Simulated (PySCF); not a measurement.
Gas-phase reaction: CH3Cl + 3 Cl2 → 3 HCl + CCl4

Energies from PySCF, thermal terms from the rigid-rotor harmonic-oscillator model, ideal gas at 1 bar. The comparison is the NASA 1993 polynomial table, which mixes measured and estimated data. † marks an energy on the PBE0/def2-TZVP geometry and frequencies; other levels use their own. CCSD(T) freezes the core. All species are closed-shell singlets. CCSD(T) isn't extrapolated to the basis-set limit.

| level | ΔH°(298 K), kJ |
|---|---|
| table | -290.7 |
| CCSD(T)/def2-TZVPP† | -304.8 |
| HF/def2-TZVP† | -263.8 |
| PBE/def2-TZVP† | ___ |
| PBE0/def2-SVP† | -323.4 |
| PBE0/def2-TZVP | -269.8 |
| r2SCAN/def2-TZVP† | ___ |
| LDA/def2-TZVP† | ___ |
| ωB97X-V/def2-TZVP† | ___ |

Q: Fill in the missing entries.

A: 
- PBE/def2-TZVP†, ΔH°(298 K), kJ: -256.4
- r2SCAN/def2-TZVP†, ΔH°(298 K), kJ: -288.8
- LDA/def2-TZVP†, ΔH°(298 K), kJ: -297.1
- ωB97X-V/def2-TZVP†, ΔH°(298 K), kJ: -284.7
